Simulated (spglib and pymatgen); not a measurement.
YMg3: a form to analyse

```
CELL_PARAMETERS angstrom
      0.00000     3.64979     3.64979
      3.64979     0.00000     3.64979
      3.64979     3.64979     0.00000
ATOMIC_POSITIONS crystal
  Y  0.00000 0.00000 0.00000
  Mg 0.25000 0.25000 0.25000
  Mg 0.75000 0.75000 0.75000
  Mg 0.50000 0.50000 0.50000
```

Problem. Find the space group, the conventional cell and the occupied Wyckoff positions.

Solution. Cubic, point group m-3m, Pearson symbol cF16; the primitive cell holds 4 atoms. Sites, in one of the equivalent choices of origin:

Space group Fm-3m (No. 225); a = b = c = 7.300 Å, α = β = γ = 90.00°

```
atom  site  symmetry       x       y       z
----  ----  --------  ------  ------  ------
Y       4a      m-3m  0.0000  0.0000  0.0000
Mg      8c      -43m  0.2500  0.2500  0.2500
Mg      4b      m-3m  0.5000  0.5000  0.5000
```

The structure is the DFT-relaxed one (GGA, GGA+U or r2SCAN) of Materials Project entry mp-865376. Analysis: spglib and pymatgen, 0.01 Å.
